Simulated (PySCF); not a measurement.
Gas-phase reaction: SiF3 + Si2H5 = 2 SiH2F + SiHF

Computed with PySCF (xtb for GFN2) and rigid-rotor harmonic-oscillator thermochemistry at 1 bar. † marks an energy on the PBE0/def2-TZVP geometry and frequencies; other levels use their own. MP2 and CCSD(T) freeze the core. Open shells (unrestricted): SiF3 (multiplicity 2), Si2H5 (multiplicity 2), SiH2F (multiplicity 2); the rest are closed-shell singlets. GFN2 has no spin-polarisation term. Si2H5, SiH2F, SiHF: computed as isolated molecules; such fragments, hydroxides, amides, oligomers or adducts are transient or little studied in the gas. MP2 isn't extrapolated to the basis-set limit; its ΔH°(298 K) is 251.1 kJ in def2-SVP and 259.6 kJ in def2-TZVPP. CCSD(T) isn't extrapolated to the basis-set limit; its ΔH°(298 K) is 234.8 kJ in def2-SVP and 249.0 kJ in def2-TZVPP. The harmonic model lacks anharmonicity and excited electronic states, which grow with temperature; levels with a mode under 35 cm⁻¹ are left out. Internal rotation in Si2H5 is treated as a harmonic vibration of one conformer, which makes the entropy rough.

ΔH° and ΔS° at 298 K: CCSD(T)/def2-SVP† 235 kJ, 164 J/K; GFN2-xTB 96 kJ, 159 J/K; HF/def2-TZVP† 230 kJ, 164 J/K; MP2/def2-SVP† 251 kJ, 164 J/K; MP2/def2-TZVPP† 260 kJ, 164 J/K.

Question: With the heat capacities included, give log10 K (1 bar) at 1000, 1200, 1400, 2000, 2500 K from CCSD(T)/def2-SVP†, GFN2-xTB, HF/def2-TZVP†, MP2/def2-SVP†, MP2/def2-TZVPP†.

Answer: 
| T (K) | CCSD(T)/def2-SVP† | GFN2-xTB | HF/def2-TZVP† | MP2/def2-SVP† | MP2/def2-TZVPP† |
|---|---|---|---|---|---|
| 1000 | -4.1 | 3.0 | -3.8 | -4.9 | -5.4 |
| 1200 | -2.1 | 3.7 | -1.9 | -2.8 | -3.2 |
| 1400 | -0.7 | 4.2 | -0.6 | -1.4 | -1.7 |
| 2000 | 1.7 | 5.1 | 1.8 | 1.2 | 1.0 |
| 2500 | 2.7 | 5.4 | 2.8 | 2.4 | 2.2 |
